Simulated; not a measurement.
PBE against PBE0 for Al2(mu-Me)2(Me)4, multiplicity 1. Each level is taken at its own relaxed geometries (where no basis is named, def2-SVP; DFT functionals carry a dispersion term only where D3 is named).

The structure compared is the lowest at PBE0 among those that both levels reach and that pass the checks made (modes over 15 cm⁻¹, clear bonding, no singlet with degenerate open orbitals and, where defined, T1 under 0.022 for singlets or 0.03 for open shells and <S²> within 0.1 of the pure value). Its geometry at PBE0:

```xyz
26

Al    -0.0299     0.9644    -0.8735
Al     0.0339    -0.9557     0.8829
C     -1.6746     0.1747     0.2524
H     -2.0321     1.2161     0.1405
H     -1.9910    -0.0448     1.2900
H     -2.2876    -0.4524    -0.4130
C      0.5178     2.6949    -0.1175
H      1.3952     3.1064    -0.6461
H      0.7822     2.6397     0.9516
H     -0.2835     3.4482    -0.2133
C     -0.5602     0.7535    -2.7520
H      0.2535     1.0496    -3.4360
H     -1.4260     1.3909    -3.0003
H     -0.8364    -0.2839    -3.0038
C      1.5286    -0.4771    -0.5777
H      2.1885    -0.8914     0.2083
H      2.1451     0.3650    -0.9460
H      1.4803    -1.2218    -1.3870
C      0.6197    -0.3363     2.6547
H      1.5277    -0.8687     2.9877
H     -0.1502    -0.5255     3.4229
H      0.8485     0.7419     2.6862
C     -0.4395    -2.8265     0.5220
H      0.4073    -3.5034     0.7277
H     -0.7452    -2.9955    -0.5239
H     -1.2722    -3.1622     1.1634
```
Charge 0, spin multiplicity 1.

```json
[
 {"quantity": "mean Al–Al bond (Å)", "PBE": "2.617", "PBE0": "2.603", "PBE − PBE0": "+0.013"},
 {"quantity": "shortest C–Al bond (Å)", "PBE": "1.974", "PBE0": "1.963", "PBE − PBE0": "+0.011"},
 {"quantity": "longest C–Al bond (Å)", "PBE": "2.161", "PBE0": "2.144", "PBE − PBE0": "+0.017"},
 {"quantity": "mean C–H bond (Å)", "PBE": "1.112", "PBE0": "1.104", "PBE − PBE0": "+0.008"},
 {"quantity": "highest mode (cm⁻¹)", "PBE": "3068", "PBE0": "3157", "PBE − PBE0": "-89"},
 {"quantity": "harmonic zero-point energy (kcal/mol)", "PBE": "131.50", "PBE0": "135.51", "PBE − PBE0": "-4.01"}
]
```

The ab initio and DFT runs are restricted. PBE started from a stationary point reached with GFN2-xTB; PBE0 started from a stationary point reached with GFN2-xTB. Only some starts were tried; other isomers or loose complexes may lie lower. Modes are matched by rank, not by symmetry. 

PBE0 is itself an approximate functional, so these are differences between two approximations. Differences are taken before rounding.
Bonds are judged by distance (1.2 times the sum of covalent radii, 1.32 for bridging hydrogen, 1.5 where pieces are held stiffly; atoms across a flat four-ring of two O, N, S or halogen bridges, and doubly bridged s-block atoms, are not joined).
